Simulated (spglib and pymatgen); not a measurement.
Film: Eu(BiPd)2, P4/nmm, origin choice 1 (No. 129), a = b = 4.8187 Å, c = 10.8403 Å, α = β = γ = 90.00°.

Substrate: ZnO, P6₃mc (No. 186), a = b = 3.2373 Å, c = 5.2221 Å, α = β = 90.00°, γ = 120.00°; face (001).

Problem. How well do low-index faces of Eu(BiPd)2 match ZnO (001)? Give a small common cell within about 3 % in length and 1 % in angle.

Solution. One answer among several that fit: lattice matching after Zur and McGill, cells up to 250 Å², about 3 % in length and 1 % in angle, strain as put on the film; geometry alone, chemistry at the interface ignored.

| film face | film meshes | substrate meshes | area (Å²) | side 1 (Å) | side 2 (Å) | angle (°) | strain 1 (%) | strain 2 (%) |
|---|---|---|---|---|---|---|---|---|
| (001) | 6 | 15 | 136.1 | 9.71 | 14.84 | 70.9 | +0.8 | -2.6 |
| (100) | none | – | – | – | – | – | – | – |
| (110) | none | – | – | – | – | – | – | – |
| (101) | none | – | – | – | – | – | – | – |

ZnO: Coordinates from mp-2133 of the Materials Project (computed, not measured).

Coordinates from mp-1080767 of the Materials Project (computed, not measured). Worked out with spglib and pymatgen to 0.01 Å.
